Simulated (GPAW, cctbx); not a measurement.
# By hand: from a DFT structure factor to an extinction distance in (HfN)3(TaC)3

(HfN)3(TaC)3, P4/mmm (no. 123), a = 3.1875 Å, b = 3.1875 Å, c = 13.6295 Å, α = 90.00°, β = 90.00°, γ = 90.00°.

| atom | mult. | x | y | z |
| --- | --- | --- | --- | --- |
| Ta1 | 2 | 1/2 | 1/2 | 0.3399 |
| Ta2 | 1 | 0 | 0 | 1/2 |
| Hf1 | 2 | 0 | 0 | 0.8300 |
| Hf2 | 1 | 1/2 | 1/2 | 0 |
| N1 | 2 | 1/2 | 1/2 | 0.8312 |
| N2 | 1 | 0 | 0 | 0 |
| C1 | 2 | 0 | 0 | 0.3354 |
| C2 | 1 | 1/2 | 1/2 | 1/2 |

The cell is a (HfN)3(TaC)3 superlattice along [001] of the rock-salt type, started at the mean lattice constant and relaxed freely, with no substrate.

A DFT run (GPAW, PBE, 550 eV, 8×8×2 k-points (along the axes of the calculation cell), Fermi–Dirac width 0.1 eV) gives the static X-ray structure factor of 005 as 36.141 e for the conventional cell; superposed free atoms give 35.982 e. **Problem.** Find the Fourier component V of the crystal potential and the two-beam extinction distance at 120 kV in both cases.

### 1. Geometry

The cell volume is Ω = 138.48 Å³ and d(005) = 2.7259 Å, so g = 1/d = 0.3669 Å⁻¹.

### 2. The nuclei

Electrons feel nuclei as well as electrons, so the nuclear charges are summed with the same phases.

Phase sums Σ exp(2πi h·x), turned so that the total is real and positive: Ta -1.622, Hf +2.175, N +2.115, C -1.883. Then F_Z = 73 × (-1.622) + 72 × (+2.175) + 7 × (+2.115) + 6 × (-1.883) = 41.75 e. The electron term has the same sign for this reflection.

### 3. Mott–Bethe

Poisson's equation, term by term, gives V = (e/4πε₀)(F_Z − F)/(πΩg²), with e/4πε₀ = 14.3996 V Å.

The prefactor is 14.3996 × 2.7259²/(π × 138.48) = 0.24595 V per electron. Free atoms: (41.75 − 35.982) × 0.24595 = 1.418 V. Crystal: (41.75 − 36.141) × 0.24595 = 1.379 V. F changes by +0.44 % and V by -2.8 %: the same 0.16 e is measured against F_Z − F = 5.8 e in place of F = 36.0 e.

### 4. Extinction distance

In the two-beam case ξ = 1/(λU) with U = 2γm₀eV/h², that is ξ = 150.41 V Å²/(γλV).

At 120 kV, λ = 0.03349 Å and γ = 1.2348. Free atoms: ξ = 2565 Å. Crystal: ξ = 2637 Å. The thickness fringes go as sin²(πt/ξ), so the two patterns slip by a quarter of a period when t|1/ξ₁ − 1/ξ₀| = 1/4, at t ≈ 2325 nm, thicker than usual samples. Thermal motion, absorption and many-beam coupling, left out here, change a real pattern.

### 5. Answer

V(005) is 1.38 V against 1.42 V, and ξ is 2637 against 2565 Å. Limits: static atoms, two beams.

Measured cost of the runs behind these results (HfTaCN), on shared hosts:

| program | run | level | atoms | k-mesh | cutoff | hardware | wall time |
| --- | --- | --- | --- | --- | --- | --- | --- |
| GPAW | relaxation | PBE | 12 | 7×7×2 | 900 eV | 4 MPI ranks of Arm Neoverse V2 | 14 min |
| GPAW | SCF and density | PBE | 12 | 8×8×2 | 550 eV | 4 MPI ranks of Arm Neoverse V2 | 94 s |
| cctbx | structure factors | – | – | – | – | 1 thread of Arm Neoverse V2 | 0.28 s |

Each time is that of one step. Some steps read the files of earlier runs, which need not all be listed here.
